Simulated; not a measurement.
Cu₂Te: cubic, a = 6.1167 Å, b = 6.1167 Å, c = 6.1167 Å, α = 90.00°, β = 90.00°, γ = 90.00°.

Question: Give the spacings of the planes (023) and (131) and the angle between them.

Answer: d(023) = 1.696 Å, d(131) = 1.844 Å, angle between normals 41.2°; both lie in the zone [-7 3 -2].

Question: Give the spacings of the planes (-1 3 -1) and (-1 2 -1) and the angle between them.

Answer: d(-1 3 -1) = 1.844 Å, d(-1 2 -1) = 2.497 Å, angle between normals 10.0°; both lie in the zone [-1 0 1].

Question: Compute d for (321) and (2 -2 3) and their interplanar angle.

Answer: d(321) = 1.635 Å, d(2 -2 3) = 1.484 Å, angle between normals 71.1°; both lie in the zone [8 -7 -10].

Relaxed structure: r2SCAN, not spin-polarised, no dispersion term. The cell is a decorated prototype, which may or may not be a known phase. Analysis: spglib and pymatgen, 0.01 Å.
